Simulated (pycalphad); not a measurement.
CALPHAD calculation (pycalphad, COST 507 light-alloy database (1999)), 1 atm. These are 1990s assessments: newer ones move some temperatures and phases.

# Zn-16.4Sn (at.%): equilibrium cooling sequence

| T (K) | phases above | phases below |
|---|---|---|
| 648.7 | liquid | hcp (Zn) + liquid |
| 471.7 | hcp (Zn) + liquid | bct (Sn) + hcp (Zn) |

Changes were sought between steps of 20 K, so a narrower field can be missed.
